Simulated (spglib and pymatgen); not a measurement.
Total pair distribution g(r) of the ideal crystal, all pairs weighted alike, broadened by a Gaussian of σ = 0.08 Å:

(r (Å), g(r)): (2.2, 0.00); (2.3, 0.16); (2.4, 1.46); (2.5, 3.61); (2.6, 2.99); (2.7, 1.89); (2.8, 2.22); (2.9, 1.69); (3.0, 1.83); (3.1, 2.12); (3.2, 1.52); (3.3, 0.39); (3.4, 0.03); (3.5, 0.09); (3.6, 0.45); (3.7, 0.53); (3.8, 0.20); (3.9, 0.04); (4.0, 0.11); (4.1, 0.31); (4.2, 0.81); (4.3, 1.76); (4.4, 2.19); (4.5, 1.41); (4.6, 0.39); (4.7, 0.42); (4.8, 1.67); (4.9, 2.44); (5.0, 1.70); (5.1, 1.41); (5.2, 1.55); (5.3, 0.50); (5.4, 0.04); (5.5, 0.07); (5.6, 0.53); (5.7, 1.40); (5.8, 1.29); (5.9, 0.68); (6.0, 0.50)

Problem. Which structure gives this pair distribution?
(A) TbGaNi4, P6/mmm (No. 191), a = b = 8.5148 Å, c = 3.9825 Å, α = β = 90.00°, γ = 120.00°
(B) TbAl3Ni2, P6/mmm (No. 191), a = b = 8.9790 Å, c = 4.0405 Å, α = β = 90.00°, γ = 120.00°
(C) Tb3(GaNi3)2, Im-3m (No. 229), a = b = c = 8.9273 Å, α = β = γ = 90.00°
(D) Tb4Ga12Pt, Im-3m (No. 229), a = b = c = 8.5685 Å, α = β = γ = 90.00°

Solution. C, Tb3(GaNi3)2, Im-3m (No. 229), a = b = c = 8.9273 Å, α = β = γ = 90.00°

Other candidates: TbAl3Ni2, DFT-relaxed, Materials Project mp-1208327; TbGaNi4, DFT-relaxed, Materials Project mp-1208350; Tb4Ga12Pt, DFT-relaxed, Materials Project mp-568053.

The structure is the DFT-relaxed one (GGA, GGA+U or r2SCAN) of Materials Project entry mp-1192010. (spglib and pymatgen; tolerance 0.01 Å.)
